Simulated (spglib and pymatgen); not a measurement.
Space group P6₃/mcm (No. 193); a = 8.2595 Å, b = 8.2595 Å, c = 6.5609 Å, α = 90.00°, β = 90.00°, γ = 120.00°

| atom | site | symmetry | x | y | z |
|---|---|---|---|---|---|
| Ca | 4d | 3.2 | 0.3333 | 0.6667 | 0.0000 |
| Ca | 6g | m2m | 0.2491 | 0.2491 | 0.2500 |
| H | 2b | -3.m | 0.0000 | 0.0000 | 0.0000 |
| P | 6g | m2m | 0.6095 | 0.6095 | 0.2500 |

Problem. How many optical modes are there at Γ, of which symmetry, and which show in IR and Raman spectra?

Solution. Point group 6/mmm, 18 atoms in the primitive cell, 54 modes. Γ = 2A1g + 3A2g + B1g + 2B2g + 3E1g + 5E2g + 4A2u + 4B1u + 2B2u + 6E1u + 4E2u. Acoustic: A2u + E1u. IR active: 3A2u + 5E1u. Raman active: 2A1g + 3E1g + 5E2g. Silent: 3A2g + B1g + 2B2g + 4B1u + 2B2u + 4E2u. (Labels as in phonopy's character tables, standard setting.)

Problem. State what symmetry allows for the dielectric, piezoelectric and elastic tensors.

Solution. 
- Point group = 6/mmm
- Centre of inversion = yes
- Chiral (Sohncke) group = no
- Spontaneous polarisation = forbidden
- Dielectric tensor = 2 independent; non-zero ε11, ε22, ε33
- Piezoelectric tensor = all zero
- Elastic tensor = 5 independent; non-zero C11, C12, C13, C22, C23, C33, C44, C55, C66

(Cartesian frame: a along x, b in the xy plane; Voigt indices.)

Coordinates from mp-1105373 of the Materials Project (computed, not measured). By spglib and pymatgen, symprec 0.01 Å.
